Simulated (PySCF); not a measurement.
Gas-phase reaction: HSiNH2 + 4 F → SiF4.NH3

Energies from PySCF, thermal terms from the rigid-rotor harmonic-oscillator model, ideal gas at 1 bar. † marks an energy on the PBE0/def2-TZVP geometry and frequencies; other levels use their own. MP2 and CCSD(T) freeze the core. 6-31G* has spherical d functions here. Open shells (unrestricted): F (multiplicity 2, electronic degeneracy 6); the rest are closed-shell singlets. Spin-orbit splitting is ignored; it lowers the true energy and changes the entropy of F. B3LYP is the form with VWN-RPA correlation. Adducts (SiF4.NH3) have no counterpoise correction, and HF, PBE, BLYP, B3LYP and PBE0 lack dispersion. HSiNH2, SiF4.NH3: computed as isolated molecules; such fragments, hydroxides, amides, oligomers or adducts are transient or little studied in the gas. MP2 isn't extrapolated to the basis-set limit; its ΔH°(298 K) is -2048.2 kJ in def2-SVP and -2182.2 kJ in def2-TZVPP. CCSD(T) isn't extrapolated to the basis-set limit. The harmonic model lacks anharmonicity and excited electronic states, which grow with temperature; levels with a mode under 35 cm⁻¹ are left out. Internal rotation in HSiNH2, SiF4.NH3 is treated as a harmonic vibration of one conformer, which makes the entropy rough.

ΔH° and ΔS° at 298 K: B3LYP/6-31G* -2023 kJ, -545 J/K; B3LYP/def2-TZVP† -2028 kJ, -547 J/K; BLYP/def2-TZVP† -2035 kJ, -547 J/K; CCSD(T)/def2-SVP† -1921 kJ, -547 J/K; M06-2X/def2-TZVP† -2108 kJ, -547 J/K; MP2/def2-SVP† -2048 kJ, -547 J/K.

Problem. With the heat capacities included, give log10 K (1 bar) at 500, 1200, 1800, 2000, 2500 K from B3LYP/6-31G*, B3LYP/def2-TZVP†, BLYP/def2-TZVP†, CCSD(T)/def2-SVP†, M06-2X/def2-TZVP†, MP2/def2-SVP†.

Solution. 
```
T (K)  B3LYP/6-31G*  B3LYP/def2-TZVP†  BLYP/def2-TZVP†  CCSD(T)/def2-SVP†  M06-2X/def2-TZVP†  MP2/def2-SVP†
-----  ------------  ----------------  ---------------  -----------------  -----------------  -------------
500           182.8             183.2            183.9              172.0              191.6          185.3
1200           59.4              59.5             59.8               54.8               63.0           60.4
1800           30.0              30.1             30.3               27.0               32.4           30.7
2000           24.2              24.2             24.4               21.4               26.3           24.7
2500           13.7              13.7             13.8               11.4               15.4           14.1
```
